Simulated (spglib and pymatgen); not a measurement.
**Rb₂TlAgF₆: one structure**

Consider the following.

```xyz
10
Lattice="0.0000 4.6104 4.6104 4.6104 0.0000 4.6104 4.6104 4.6104 0.0000" Properties=species:S:1:pos:R:3 pbc="T T T"
Rb     6.9156     6.9156     6.9156
Rb     2.3052     2.3052     2.3052
Tl     0.0000     0.0000     0.0000
Ag     4.6104     4.6104     4.6104
F      2.2137     4.6104     4.6104
F      7.0071     4.6104     4.6104
F      4.6104     2.2137     4.6104
F      4.6104     7.0071     4.6104
F      4.6104     4.6104     2.2137
F      4.6104     4.6104     7.0071
```

**Question.** Determine the space group and list the independent atoms.

**Answer.** Cubic, point group m-3m, Pearson symbol cF40; the primitive cell holds 10 atoms. Sites, in one of the equivalent choices of origin:

Space group Fm-3m (No. 225); a = b = c = 9.221 Å, α = β = γ = 90.00°

| atom | site | symmetry | x | y | z |
|---|---|---|---|---|---|
| Rb | 8c | -43m | 0.2500 | 0.2500 | 0.2500 |
| Tl | 4a | m-3m | 0.0000 | 0.0000 | 0.0000 |
| Ag | 4b | m-3m | 0.5000 | 0.5000 | 0.5000 |
| F | 24e | 4m.m | 0.0000 | 0.0000 | 0.2401 |

Coordinates from mp-1110598 of the Materials Project (computed, not measured). Worked out with spglib and pymatgen to 0.01 Å.
